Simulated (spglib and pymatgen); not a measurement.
**ErSi2 in I4₁/amd**

Space group I4₁/amd, origin choice 1 (No. 141); a = 3.875 Å, b = 3.875 Å, c = 14.924 Å, α = 90.00°, β = 90.00°, γ = 90.00°

```
atom  site  symmetry       x       y       z
----  ----  --------  ------  ------  ------
Er      4a      -4m2  0.0000  0.0000  0.0000
Si      8e      2mm.  0.0000  0.0000  0.4190
```

Task: Expand the sites to the full conventional cell.

Result: 12 atoms, in fractional coordinates:

| atom | x | y | z |
|---|---|---|---|
| Er | 0.0000 | 0.0000 | 0.0000 |
| Er | 0.0000 | 0.5000 | 0.2500 |
| Er | 0.5000 | 0.0000 | 0.7500 |
| Er | 0.5000 | 0.5000 | 0.5000 |
| Si | 0.0000 | 0.0000 | 0.4190 |
| Si | 0.0000 | 0.0000 | 0.5810 |
| Si | 0.0000 | 0.5000 | 0.6690 |
| Si | 0.0000 | 0.5000 | 0.8310 |
| Si | 0.5000 | 0.0000 | 0.1690 |
| Si | 0.5000 | 0.0000 | 0.3310 |
| Si | 0.5000 | 0.5000 | 0.0810 |
| Si | 0.5000 | 0.5000 | 0.9190 |

Structure: Materials Project mp-1077267, relaxed with DFT. By spglib and pymatgen, symprec 0.01 Å.
